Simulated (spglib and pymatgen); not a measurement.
# Tm5Ni2Bi in I4/mcm

Space group I4/mcm (No. 140); a = 7.5183 Å, b = 7.5183 Å, c = 13.3900 Å, α = 90.00°, β = 90.00°, γ = 90.00°

| atom | site | symmetry | x | y | z |
|---|---|---|---|---|---|
| Tm | 4c | 4/m.. | 0.0000 | 0.0000 | 0.0000 |
| Tm | 16l | ..m | 0.3442 | 0.1558 | 0.1323 |
| Ni | 8h | m.2m | 0.1331 | 0.3669 | 0.0000 |
| Bi | 4a | 422 | 0.0000 | 0.0000 | 0.2500 |

Question: List all atoms of the conventional cell.

Answer: 32 atoms, in fractional coordinates:

```csv
atom,x,y,z
Tm,0.0000,0.0000,0.0000
Tm,0.0000,0.0000,0.5000
Tm,0.5000,0.5000,0.0000
Tm,0.5000,0.5000,0.5000
Tm,0.1558,0.3442,0.3677
Tm,0.1558,0.3442,0.6323
Tm,0.1558,0.6558,0.1323
Tm,0.1558,0.6558,0.8677
Tm,0.3442,0.1558,0.1323
Tm,0.3442,0.1558,0.8677
Tm,0.3442,0.8442,0.3677
Tm,0.3442,0.8442,0.6323
Tm,0.6558,0.1558,0.3677
Tm,0.6558,0.1558,0.6323
Tm,0.6558,0.8442,0.1323
Tm,0.6558,0.8442,0.8677
Tm,0.8442,0.3442,0.1323
Tm,0.8442,0.3442,0.8677
Tm,0.8442,0.6558,0.3677
Tm,0.8442,0.6558,0.6323
Ni,0.1331,0.3669,0.0000
Ni,0.1331,0.6331,0.5000
Ni,0.3669,0.1331,0.5000
Ni,0.3669,0.8669,0.0000
Ni,0.6331,0.1331,0.0000
Ni,0.6331,0.8669,0.5000
Ni,0.8669,0.3669,0.5000
Ni,0.8669,0.6331,0.0000
Bi,0.0000,0.0000,0.2500
Bi,0.0000,0.0000,0.7500
Bi,0.5000,0.5000,0.2500
Bi,0.5000,0.5000,0.7500
```

Structure: Materials Project mp-1208016, relaxed with DFT. Worked out with spglib and pymatgen to 0.01 Å.
